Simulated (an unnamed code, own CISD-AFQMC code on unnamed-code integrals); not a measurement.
H3FSi2, SMILES `F[Si][SiH3]` (excited triplet) (charge 0, multiplicity 3). This triplet is an excited state, 1.07 eV above the relaxed singlet at the level frozen-core CCSD(T)/cc-pVTZ // PBE0-D3(BJ)/def2-TZVP (unnamed code).

Z-matrix (Å, degrees):
```
Si
H 1 1.4845
H 1 1.4875 2 110.49
H 1 1.4875 2 110.49 3 -120.86
Si 1 2.3355 2 102.59 4 -119.57
F 5 1.6129 1 116.84 2 -180.00
```
Charge 0, spin multiplicity 3.

Frozen-core correlation energies in cc-pVDZ at a geometry from PBE0-D3(BJ)/def2-TZVP, on an HF energy of -679.02183 Ha (<S^2> = 2.01). Wave-function levels are from the unnamed code, the walk from an own CISD-AFQMC code on the unnamed code integrals (time step 0.005/Ha, trial state from CCSD amplitudes, largest double 0.04).

| level | correlation energy (mHa) |
|---|---|
| MP2 | -349.3 |
| CCSD | -387.1 |
| CCSD(T) | -395.6 |

What correlation energy does phaseless AFQMC give, and where does it lie among these levels?

-397.7 ± 0.3 mHa (one standard error). AFQMC minus each level: MP2 -48.4 mHa, CCSD -10.6 mHa, CCSD(T) -2.1 mHa.
